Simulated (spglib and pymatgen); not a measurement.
Space group P6₃/mmc (No. 194); a = 4.9216 Å, b = 4.9216 Å, c = 7.7777 Å, α = 90.00°, β = 90.00°, γ = 120.00°

```json
[
 {"atom": "Nb", "site": "4f", "symmetry": "3m.", "x": "0.3333", "y": "0.6667", "z": "0.0597"},
 {"atom": "Ga", "site": "2a", "symmetry": "-3m.", "x": "0.0000", "y": "0.0000", "z": "0.0000"},
 {"atom": "Ni", "site": "6h", "symmetry": "mm2", "x": "0.3438", "y": "0.1719", "z": "0.2500"}
]
```

Question: List all atoms of the conventional cell.

Answer: 12 atoms, in fractional coordinates:

```json
[
 {"atom": "Nb", "x": "0.3333", "y": "0.6667", "z": "0.0597"},
 {"atom": "Nb", "x": "0.3333", "y": "0.6667", "z": "0.4403"},
 {"atom": "Nb", "x": "0.6667", "y": "0.3333", "z": "0.5597"},
 {"atom": "Nb", "x": "0.6667", "y": "0.3333", "z": "0.9403"},
 {"atom": "Ga", "x": "0.0000", "y": "0.0000", "z": "0.0000"},
 {"atom": "Ga", "x": "0.0000", "y": "0.0000", "z": "0.5000"},
 {"atom": "Ni", "x": "0.1719", "y": "0.3438", "z": "0.7500"},
 {"atom": "Ni", "x": "0.1719", "y": "0.8281", "z": "0.7500"},
 {"atom": "Ni", "x": "0.3438", "y": "0.1719", "z": "0.2500"},
 {"atom": "Ni", "x": "0.6562", "y": "0.8281", "z": "0.7500"},
 {"atom": "Ni", "x": "0.8281", "y": "0.1719", "z": "0.2500"},
 {"atom": "Ni", "x": "0.8281", "y": "0.6562", "z": "0.2500"}
]
```

Coordinates from mp-1220738 of the Materials Project (computed, not measured). Analysis: spglib and pymatgen, 0.01 Å.
